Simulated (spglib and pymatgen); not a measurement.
Sr2NbCrO6: cubic, a = 8.0161 Å, b = 8.0161 Å, c = 8.0161 Å, α = 90.00°, β = 90.00°, γ = 90.00°.

Question: Give the spacings of the planes (1 -1 3) and (1 3 -1) and the angle between them.

Answer: d(1 -1 3) = 2.417 Å, d(1 3 -1) = 2.417 Å, angle between normals 117.0°; both lie in the zone [-2 1 1].

Question: Give the spacings of the planes (3 -2 0) and (1 -2 2) and the angle between them.

Answer: d(3 -2 0) = 2.223 Å, d(1 -2 2) = 2.672 Å, angle between normals 49.7°; both lie in the zone [-2 -3 -2].

Question: Compute d for (021) and (-1 0 1) and their interplanar angle.

Answer: d(021) = 3.585 Å, d(-1 0 1) = 5.668 Å, angle between normals 71.6°; both lie in the zone [2 -1 2].

The structure is the DFT-relaxed one (GGA, GGA+U or r2SCAN) of Materials Project entry mp-1205690. Worked out with spglib and pymatgen to 0.01 Å.
